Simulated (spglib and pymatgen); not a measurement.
Pr2Zn17: hexagonal, a = 8.9622 Å, b = 8.9622 Å, c = 8.7661 Å, α = 90.00°, β = 90.00°, γ = 120.00°.

Give the spacings of the planes (-1 3 3) and (122) and the angle between them.

d(-1 3 3) = 2.070 Å, d(122) = 2.438 Å, angle between normals 31.3°; both lie in the zone [0 1 -1].

Give the spacings of the planes (211) and (011) and the angle between them.

d(211) = 2.782 Å, d(011) = 5.811 Å, angle between normals 41.7°; both lie in the zone [0 -1 1].

Compute d for (-1 3 -2) and (-2 2 3) and their interplanar angle.

d(-1 3 -2) = 2.438 Å, d(-2 2 3) = 2.334 Å, angle between normals 93.8°; both lie in the zone [13 7 4].

Coordinates from mp-976812 of the Materials Project (computed, not measured). Worked out with spglib and pymatgen to 0.01 Å.
